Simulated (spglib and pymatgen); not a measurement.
```
CELL_PARAMETERS angstrom
      6.61248    -3.81170     0.00000
      6.61248     3.81170     0.00000
     -4.52225     0.00000    12.38441
ATOMIC_POSITIONS crystal
  Si 0.32230 0.85990 0.39700
  Si 0.85990 0.32230 0.89700
  Hg 0.72490 0.32610 0.30900
  Hg 0.32610 0.72490 0.80900
  Hg 0.20440 0.10240 0.15480
  Hg 0.10240 0.20440 0.65480
  Hg 0.45260 0.22740 0.95850
  Hg 0.22740 0.45260 0.45850
  Hg 0.91840 0.72940 0.14240
  Hg 0.72940 0.91840 0.64240
  Se 0.45720 0.96920 0.76800
  Se 0.96920 0.45720 0.26800
  Se 0.00790 0.02870 0.44670
  Se 0.02870 0.00790 0.94670
  Se 0.02970 0.51890 0.94540
  Se 0.51890 0.02970 0.44540
  Se 0.29230 0.74910 0.21340
  Se 0.74910 0.29230 0.71340
  Se 0.57670 0.09130 0.14780
  Se 0.09130 0.57670 0.64780
  Se 0.52080 0.57080 0.47660
  Se 0.57080 0.52080 0.97660
```

### Question
Give it as an XYZ file.

### Answer

```xyz
22
Lattice="6.6125 -3.8117 0.0000 6.6125 3.8117 0.0000 -4.5222 0.0000 12.3844" Properties=species:S:1:pos:R:3 pbc="T T T"
Si     6.0219     2.0492     4.9166
Si     3.7608    -2.0492    11.1088
Hg     5.5523    -1.5201     3.8268
Hg     3.2912     1.5201    10.0190
Hg     1.3287    -0.3888     1.9171
Hg    -0.9325     0.3888     8.1093
Hg     0.1619    -0.8584    11.8705
Hg     2.4230     0.8584     5.6783
Hg    10.2521    -0.7204     1.7635
Hg     7.9910     0.7204     7.9557
Se     5.9590     1.9516     9.5112
Se     8.2201    -1.9516     3.3190
Se    -1.7781     0.0793     5.5321
Se    -4.0392    -0.0793    11.7243
Se    -0.6477     1.8647    11.7082
Se     1.6134    -1.8647     5.5160
Se     5.9212     1.7412     2.6428
Se     3.6601    -1.7412     8.8350
Se     3.7487    -1.8502     1.8304
Se     1.4876     1.8502     8.0226
Se     5.0629     0.1906     5.9024
Se     2.8018    -0.1906    12.0946
```

Structure: Materials Project mp-18230, relaxed with DFT. Worked out with spglib and pymatgen to 0.01 Å.
